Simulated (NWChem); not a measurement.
System: C₃H₄BrF; SMILES FC1(Br)CC1

Results from NWChem. Pople sets run with spherical d functions. Geometry: optimised at PBE0/def2-SVP. Level: M05-2X/6-31G* with SMD (1 M gas to 1 M solution), gas-phase geometry.

Question: Order these by “cavity-dispersion-structure term (kcal/mol)”, lowest first: tetrahydrofuran; chlorobenzene; water; ethylene glycol.

Answer: chlorobenzene (-3.0), tetrahydrofuran (-2.3), ethylene glycol (0.0), water (1.7)
